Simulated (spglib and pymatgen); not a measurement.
Simulated powder pattern, Cu Kα, λ = 1.54184 Å (kinematic, ideal powder, no thermal factors, no anomalous dispersion; the 14 strongest lines at most, above 1 %, up to 2θ = 90°):

| 2θ (°) | I/Imax (%) |
|---|---|
| 16.21 | 89 |
| 18.86 | 88 |
| 19.31 | 44 |
| 23.62 | 52 |
| 27.67 | 73 |
| 28.32 | 71 |
| 28.61 | 47 |
| 28.63 | 56 |
| 29.14 | 100 |
| 29.78 | 38 |
| 39.20 | 25 |
| 45.93 | 25 |
| 50.90 | 26 |
| 55.07 | 44 |

Task: Pick the candidate that matches the pattern.
(A) NaTaO3, Pnma (No. 62), a = 5.5200 Å, b = 7.7747 Å, c = 5.4539 Å, α = β = γ = 90.00°
(B) NaIO3, Pnma (No. 62), a = 6.3727 Å, b = 8.0074 Å, c = 5.7129 Å, α = β = γ = 90.00°
(C) Na2SO4, Pnma (No. 62), a = 9.4383 Å, b = 6.9326 Å, c = 5.1959 Å, α = β = γ = 90.00°
(D) Na2Mo2O7, Cmce (No. 64), a = 7.1754 Å, b = 11.7844 Å, c = 14.6954 Å, α = β = γ = 90.00°

Result: D, Na2Mo2O7, Cmce (No. 64), a = 7.1754 Å, b = 11.7844 Å, c = 14.6954 Å, α = β = γ = 90.00°

Other candidates: Na2SO4, DFT-relaxed, Materials Project mp-505274; NaIO3, DFT-relaxed, Materials Project mp-22989; NaTaO3, DFT-relaxed, Materials Project mp-3858.

Coordinates from mp-19760 of the Materials Project (computed, not measured). By spglib and pymatgen, symprec 0.01 Å.
